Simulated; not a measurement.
A run for the program: U-B2PLYP/def2-TZVPP on NaH+, 2S+1 = 2, a spin state set in the input, which need not be the lowest, a point of a bond scan (R = 2.633 Å). Charge +1.

Input for the program:
```yaml
crystal:
  periodic: [false, false, false]
  atoms:
    - {symbol: H, position_ang: [0.00000000, 0.00000000, 0.00000000]}
    - {symbol: Na, position_ang: [0.00000000, 0.00000000, 2.63267100]}
basis:
  gaussian:
    orbitals: def2-TZVPP
    pivot_positions_ang: [[0.00000000, 0.00000000, 0.00000000], [0.00000000, 0.00000000, 2.63267100]]
hamiltonian:
  xc: {name: B2PLYP}
total_charge: 1
magnetization: {spin_polarized: true, initial_magnetization: 1}
correlation: {electrons: valence}
output: {orbitals: {seedname: ./end}}
```

It printed:

```
WARN dft: RAYON_NUM_THREADS=2 ignored (pool sized by the plan → 2); use --threads N
Functional definition: B2PLYP
integrals: 0.01 GiB planned
383 factors; integrals over basis functions are off by at most 6.5e-4 eV
mean field: 0.11 GiB planned
mean field evaluation 1: about -4420.9689 eV, gradient 1.9e0 eV
mean field evaluation 2: about -4420.9689 eV, gradient 1.9e0 eV
mean field evaluation 4: about -4420.9887 eV, gradient 1.7e-1 eV
mean field evaluation 8: about -4420.9889 eV, gradient 4.2e-4 eV
mean field -4420.98889038 eV, -162.4683450674 hartree, gradient 3.2e-6 eV, S^2 0.750002; 0 other end points of the search recorded, 0 dependent functions left out
1 core orbitals not correlated
reference -4420.98900942 eV, -162.4683494424 hartree; 5, 4 occupied and 40, 41 virtual orbitals, 383 factors
second order -4.85789996 eV of doubles, -0.00000000 eV of singles
Total energy: -4422.30064241 eV, -162.5165510656 hartree
```

The run converged.

Cost: very roughly 1.1 core-seconds.
